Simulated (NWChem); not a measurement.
System meant: ZnSiH₃OCl; SMILES [SiH3][O][Zn][Cl]

The following NWChem deck was run.

```
start job
memory heap 200 mb stack 900 mb global 1100 mb
geometry units angstroms noautoz
  Zn     0.200228    -0.483200     0.000597
  Cl    -0.394348    -2.485625    -0.001273
  O      0.786096     1.157907     0.002238
  Si     0.143132     2.676536    -0.000982
  H     -0.707145     2.914328    -1.204964
  H      1.244776     3.675226     0.001262
  H     -0.713990     2.916491     1.197699
end
basis spherical
  Zn library def2-svp
  Cl library def2-svp
  O library def2-svp
  Si library def2-svp
  H library def2-svp
end
dft
  odft
  mult 2
  xc pbe0
  iterations 150
  mulliken
end
task dft energy
```

End of the output:

```
 Summary of "ao basis" -> "" (spherical)
 ------------------------------------------------------------------------------
       Tag                 Description            Shells   Functions and Types
 ---------------- ------------------------------  ------  ---------------------
 Zn                         def2-svp                11       31   5s3p2d1f
 Cl                         def2-svp                 8       18   4s3p1d
 O                          def2-svp                 6       14   3s2p1d
 Si                         def2-svp                 8       18   4s3p1d
 H                          def2-svp                 3        5   2s1p

                                 NWChem DFT Module
                                 -----------------

 Summary of "ao basis" -> "ao basis" (spherical)
 ------------------------------------------------------------------------------
       Tag                 Description            Shells   Functions and Types
 ---------------- ------------------------------  ------  ---------------------
 Zn                         def2-svp                11       31   5s3p2d1f
 Cl                         def2-svp                 8       18   4s3p1d
 O                          def2-svp                 6       14   3s2p1d
 Si                         def2-svp                 8       18   4s3p1d
 H                          def2-svp                 3        5   2s1p

      Symmetry analysis of basis
      --------------------------

        a'         66
        a"         30

  number of electrons :                   72
  multiplicity        :                    2
 ------------------------------------------------------------------------
  no. of electrons and multiplicity not compatible                  72
 ------------------------------------------------------------------------
 ------------------------------------------------------------------------
  current input line :
    26: task dft energy
 ------------------------------------------------------------------------
 ------------------------------------------------------------------------
 There is an error in the input file
 ------------------------------------------------------------------------
 For more information see the NWChem manual at https://nwchemgit.github.io

0: no. of electrons and multiplicity not compatible:Received an Error in Communication
```

What is wrong, and how is it mended?

The input was rejected before any calculation. Cause: the multiplicity doesn't fit the number of electrons (an even count wants an odd multiplicity, and the reverse). This input runs:
```
start job
memory heap 200 mb stack 900 mb global 1100 mb
geometry units angstroms noautoz
  Zn     0.200228    -0.483200     0.000597
  Cl    -0.394348    -2.485625    -0.001273
  O      0.786096     1.157907     0.002238
  Si     0.143132     2.676536    -0.000982
  H     -0.707145     2.914328    -1.204964
  H      1.244776     3.675226     0.001262
  H     -0.713990     2.916491     1.197699
end
basis spherical
  * library def2-svp
end
dft
  xc pbe0
  iterations 150
  mulliken
end
task dft energy
```
It converges to -2605.05962 Ha (PBE0/def2-SVP).
